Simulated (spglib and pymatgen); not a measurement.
**HfCuSn in P6₃mc**

Space group P6₃mc (No. 186); a = b = 4.448 Å, c = 6.412 Å, α = β = 90.00°, γ = 120.00°

```
atom  site  symmetry       x       y       z
----  ----  --------  ------  ------  ------
Hf      2a       3m.  0.0000  0.0000  0.0049
Cu      2b       3m.  0.6667  0.3333  0.1865
Sn      2b       3m.  0.3333  0.6667  0.2603
```

Decompose the zone-centre vibrations into irreducible representations and say which are IR or Raman active.

Point group 6mm, 6 atoms in the primitive cell, 18 modes. Γ = 3A1 + 3B1 + 3E1 + 3E2. Acoustic: A1 + E1. IR active: 2A1 + 2E1. Raman active: 2A1 + 2E1 + 3E2. Silent: 3B1. (Labels as in phonopy's character tables, standard setting.)

Coordinates from mp-1018713 of the Materials Project (computed, not measured). Analysis: spglib and pymatgen, 0.01 Å.
